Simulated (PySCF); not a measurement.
Gas-phase reaction: 3 SnH2 + SnCl4 + 6 H = 4 SnH3Cl

Energies from PySCF (xtb for GFN2), thermal terms from the rigid-rotor harmonic-oscillator model, ideal gas at 1 bar. † marks an energy on the PBE0/def2-TZVP geometry and frequencies; other levels use their own. MP2 and CCSD(T) freeze the core. Open shells (unrestricted): H (multiplicity 2); the rest are closed-shell singlets. GFN2 has no spin-polarisation term. Sn: scalar-relativistic def2 core potential, no spin-orbit coupling. SnH2, SnH3Cl: computed as isolated molecules; such fragments, hydroxides, amides, oligomers or adducts are transient or little studied in the gas. MP2 isn't extrapolated to the basis-set limit. CCSD(T) isn't extrapolated to the basis-set limit.

```tsv
level	ΔH°(298 K), kJ
CCSD(T)/def2-TZVPP†	-1583
GFN2-xTB	-1466
HF/def2-TZVP†	…
M06-2X/def2-TZVP†	-1553
MP2/def2-SVP†	-1465
PBE/def2-SVP	-1484
PBE0/def2-SVP†	…
PBE0/def2-TZVP	…
r2SCAN/def2-TZVP†	-1573
ωB97M-V/def2-TZVP†	-1578
ωB97X-V/def2-TZVP†	…
```

### Question
Complete the blanks.

### Answer

- HF/def2-TZVP†, ΔH°(298 K), kJ: -1273
- PBE0/def2-SVP†, ΔH°(298 K), kJ: -1523
- PBE0/def2-TZVP, ΔH°(298 K), kJ: -1537
- ωB97X-V/def2-TZVP†, ΔH°(298 K), kJ: -1600
